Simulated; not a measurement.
Pair distribution function (O-Zr) of ZrO2 (fluorite type; not the stable form at room conditions), cell Zr32O64, started from the crystal, held near 5 GPa [in the run: it stayed crystalline; mean temperature 2144 K (target 2240 K); density 5.65 g/cm³, volume +10 % from the start crystal's; Γ point only, which a denser mesh shifts by 0.0 GPa in pressure and 0.02 eV/Å in forces], from MD at 2144 K. These are PBE (plane waves, PAW) values and carry that method's errors. Volume per atom 12.07 Å³, mean pressure 5.0 GPa.

| r (Å) | g(r) |
|---|---|
| 1.30 | 0.00 |
| 1.34 | 0.00 |
| 1.38 | 0.00 |
| 1.42 | 0.00 |
| 1.46 | 0.00 |
| 1.50 | 0.00 |
| 1.54 | 0.00 |
| 1.58 | 0.00 |
| 1.62 | 0.00 |
| 1.66 | 0.00 |
| 1.70 | 0.01 |
| 1.74 | 0.05 |
| 1.78 | 0.15 |
| 1.82 | 0.38 |
| 1.86 | 0.90 |
| 1.90 | 1.57 |
| 1.94 | 2.33 |
| 1.98 | 3.26 |
| 2.02 | 3.83 |
| 2.06 | 4.30 |
| 2.10 | 4.42 |
| 2.14 | 4.21 |
| 2.18 | 3.99 |
| 2.22 | 3.74 |
| 2.26 | 3.29 |
| 2.30 | 2.81 |
| 2.34 | 2.26 |
| 2.38 | 2.03 |
| 2.42 | 1.77 |
| 2.46 | 1.44 |
| 2.50 | 1.19 |
| 2.54 | 0.98 |
| 2.58 | 0.85 |
| 2.62 | 0.74 |
| 2.66 | 0.65 |
| 2.70 | 0.51 |
| 2.74 | 0.47 |
| 2.78 | 0.43 |
| 2.82 | 0.36 |
| 2.86 | 0.33 |
| 2.90 | 0.30 |
| 2.94 | 0.27 |
| 2.98 | 0.25 |
| 3.02 | 0.24 |
| 3.06 | 0.21 |
| 3.10 | 0.22 |
| 3.14 | 0.21 |
| 3.18 | 0.21 |
| 3.22 | 0.20 |
| 3.26 | 0.20 |
| 3.30 | 0.22 |
| 3.34 | 0.21 |
| 3.38 | 0.23 |
| 3.42 | 0.23 |
| 3.46 | 0.24 |
| 3.50 | 0.29 |
| 3.54 | 0.32 |
| 3.58 | 0.36 |
| 3.62 | 0.40 |
| 3.66 | 0.44 |
| 3.70 | 0.47 |
| 3.74 | 0.53 |
| 3.78 | 0.65 |
| 3.82 | 0.69 |
| 3.86 | 0.83 |
| 3.90 | 0.94 |
| 3.94 | 1.00 |
| 3.98 | 1.13 |
| 4.02 | 1.25 |
| 4.06 | 1.42 |
| 4.10 | 1.48 |
| 4.14 | 1.64 |
| 4.18 | 1.77 |
| 4.22 | 1.82 |
| 4.26 | 1.92 |
| 4.30 | 1.94 |
| 4.34 | 1.96 |
| 4.38 | 1.99 |
| 4.42 | 2.01 |
| 4.46 | 1.90 |
| 4.50 | 1.89 |
| 4.54 | 1.77 |
| 4.58 | 1.63 |
| 4.62 | 1.51 |
| 4.66 | 1.39 |
| 4.70 | 1.28 |
| 4.74 | 1.13 |
| 4.78 | 0.99 |
| 4.82 | 0.88 |
| 4.86 | 0.76 |

From the above, determine where the first shell ends and the number of neighbours in it.

first minimum near 3.2 Å (g down to about 0.20); 3.9 Zr round each O and 7.8 O round each Zr in the shell, from n = 4πρ∫r²g(r)dr.
